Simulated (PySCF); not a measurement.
B(AsH2)(OH)(OMe) (CH6AsBO2), SMILES COB(O)[AsH2].

The structure is a stationary point at r2SCAN-D4/def2-SVP. This is a generated structure with no PubChem entry under its InChIKey; it may be hypothetical. One conformer was computed; it need not be the lowest.

The numbers are results of PBE/def2-TZVP (PySCF), not measurements.

Isolated molecule, no solvent.

```json
{
 "total_energy": "-2452.47364 hartree",
 "highest_occupied_level": "-6.06 eV",
 "lowest_empty_level": "-0.68 eV",
 "orbital_gap": "5.39 eV",
 "dipole_moment": "1.62 D",
 "quadrupole, principal values (traceless, Buckingham form, about the centre of nuclear charge)": "-4.26, -1.20, 5.46 D·Å",
 "mean_static_polarisability": "68.1 bohr³ (10.08 Å³)",
 "polarisability_principal_values": "55.2, 64.3, 84.7 bohr³"
}
```
